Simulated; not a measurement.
Some atoms of an NVE trajectory of SiC (zinc blende; 3C polytype), cell Si32C32, begun in the crystal structure [in the run: it stayed crystalline; mean temperature 299 K (target 300 K); density 3.20 g/cm³]; time step 1.0 fs, velocity Verlet. Computed with PBEsol (plane waves, PAW). On the run's last frame a denser k-mesh moved the forces by 0.033 eV/Å rms, the static pressure by -0.27 GPa and the free energy by -66 meV/atom, which is about how far such values are converged.

```json
[
 {"atom": "C4", "mass (u)": "12.011", "x y z (Å)": "1.04131 3.34027 1.00589", "v (Å/fs)": "0.001866 -0.007005 -0.003658", "F (eV/Å)": "0.1264 0.1042 -0.1055"},
 {"atom": "Si25", "mass (u)": "28.085", "x y z (Å)": "-0.05983 4.43539 4.21498", "v (Å/fs)": "-0.001535 0.006917 -0.001808", "F (eV/Å)": "0.1916 0.3637 0.6809"},
 {"atom": "C32", "mass (u)": "12.011", "x y z (Å)": "3.20141 7.78973 7.48901", "v (Å/fs)": "-0.006697 -0.002055 -0.006740", "F (eV/Å)": "0.9591 -0.5334 0.9733"},
 {"atom": "C60", "mass (u)": "12.011", "x y z (Å)": "5.44984 7.77439 5.37623", "v (Å/fs)": "-0.002748 -0.004411 -0.000471", "F (eV/Å)": "-1.0508 -0.0476 -0.0313"}
]
```

Give their positions one step later.

x' = x + vΔt + FΔt²/(2m), with 1 eV/(Å·u) = 0.0096485 Å/fs².
| atom | x' y' z' (Å) |
|---|---|
| C4 | 1.04323 3.33330 1.00219 |
| Si25 | -0.06133 4.44237 4.21329 |
| C32 | 3.19510 7.78746 7.48266 |
| C60 | 5.44667 7.76995 5.37575 |
